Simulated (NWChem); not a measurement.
```tsv
	SMILES	formula	geometry optimised at
A	C[Si@](O)(F)Cl	CH4ClFOSi	PBE0/def2-SVP
B	[SiH2]1OCC1	C2H6OSi	PBE-D3(BJ)/def2-SVP
C	C=C(F)[SiH3]	C2H5FSi	PBE-D3(BJ)/def2-SVP
D	BCC=C	C3H7B	PBE-D3(BJ)/def2-SVP
```

### Question
Rank by lowest singlet excitation energy, lowest first, as NWChem gives it at PBE/6-31+G*, full TDDFT. Flexible species stand in one conformer each, which need not be the lowest.

### Answer
D (3.91 eV), B (5.14 eV), C (5.97 eV), A (6.94 eV)
